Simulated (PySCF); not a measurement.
Gas-phase reaction: 2 AlF3.NH3 = Al2H6 + 6 F + N2

Method: PySCF energies plus ideal-gas RRHO corrections (1 bar). † marks an energy on the PBE0/def2-TZVP geometry and frequencies; other levels use their own. MP2 freezes the core. 6-31G* has spherical d functions here. Open shells (unrestricted): F (multiplicity 2, electronic degeneracy 6); the rest are closed-shell singlets. Spin-orbit splitting is ignored; it lowers the true energy and changes the entropy of F. B3LYP is the form with VWN-RPA correlation. Adducts (AlF3.NH3) have no counterpoise correction, and HF, PBE, BLYP, B3LYP and PBE0 lack dispersion. AlF3.NH3, Al2H6: computed as isolated molecules; such fragments, hydroxides, amides, oligomers or adducts are transient or little studied in the gas. MP2 isn't extrapolated to the basis-set limit; its ΔH°(298 K) is 3353.5 kJ in def2-SVP and 3524.6 kJ in def2-TZVPP. The harmonic model lacks anharmonicity and excited electronic states, which grow with temperature; levels with a mode under 35 cm⁻¹ are left out. Soft modes under 120 cm⁻¹ make the harmonic entropy rough for AlF3.NH3.

| level | ΔE electronic, kJ | ΔH°(298 K), kJ | ΔS°(298 K), J/K | ΔG°(1200 K), kJ |
|---|---|---|---|---|
| B3LYP/6-31G* | 3396 | 3296 | 737 | 2394 |
| BLYP/def2-TZVP† | 3433 | 3334 | 728 | 2444 |
| MP2/def2-SVP† | 3452 | 3354 | 728 | 2463 |
| MP2/def2-TZVPP† | 3623 | 3525 | 728 | 2634 |
| r2SCAN/def2-TZVP† | 3490 | 3391 | 728 | 2501 |
| ωB97M-V/def2-TZVP† | 3464 | 3366 | 728 | 2475 |
ΔH° is lowest at B3LYP/6-31G* and highest at MP2/def2-TZVPP†. No reference value is set beside these.
